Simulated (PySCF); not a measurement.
Gas-phase reaction: 2 PH + H2 + Si2H6 = 2 H3SiPH2

Method: PySCF energies plus ideal-gas RRHO corrections (1 bar). † marks an energy on the PBE0/def2-TZVP geometry and frequencies; other levels use their own. MP2 freezes the core. 6-31G* has spherical d functions here. Open shells (unrestricted): PH (multiplicity 3); the rest are closed-shell singlets. B3LYP is the form with VWN-RPA correlation. MP2 isn't extrapolated to the basis-set limit.

MP2/def2-TZVPP† gives ΔH°(298 K) = -476 kJ.

Question: What do r2SCAN/def2-TZVP†, HF/def2-TZVP†, B3LYP/6-31G* give?

Answer: r2SCAN/def2-TZVP†: -474 kJ; HF/def2-TZVP†: -273 kJ; B3LYP/6-31G*: -440 kJ. For scale, ΔH°(298 K) is -476 kJ at this level, -506 kJ at ωB97M-V/def2-TZVP†, and runs from -603 to -253 kJ over the 19 levels computed.
